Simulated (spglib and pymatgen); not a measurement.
Simulated powder pattern, Cu Kα, λ = 1.54184 Å (kinematic, ideal powder, no thermal factors, no anomalous dispersion; the 14 strongest lines at most, above 1 %, up to 2θ = 90°):

```tsv
2θ (°)	I/Imax (%)
20.59	51
29.28	100
36.07	19
41.89	20
47.12	24
51.93	39
60.74	13
64.86	12
68.84	17
72.72	6.9
76.51	4.2
80.25	5.2
83.95	20
```

**Question.** Pick the candidate that matches the pattern.
A. Cs2NaInH6, Fm-3m (No. 225), a = b = c = 8.8553 Å, α = β = γ = 90.00°
B. K2NaAlH6, Fm-3m (No. 225), a = b = c = 8.0281 Å, α = β = γ = 90.00°
C. Cs2NaAlH6, Fm-3m (No. 225), a = b = c = 8.6259 Å, α = β = γ = 90.00°
D. Cs2AlTlH6, Fm-3m (No. 225), a = b = c = 8.9172 Å, α = β = γ = 90.00°

**Answer.** C, Cs2NaAlH6, Fm-3m (No. 225), a = b = c = 8.6259 Å, α = β = γ = 90.00°

Other candidates: Cs2AlTlH6, DFT-relaxed, Materials Project mp-989575; Cs2NaInH6, DFT-relaxed, Materials Project mp-989610; K2NaAlH6, DFT-relaxed, Materials Project mp-24412.

Structure: Materials Project mp-989642, relaxed with DFT. By spglib and pymatgen, symprec 0.01 Å.
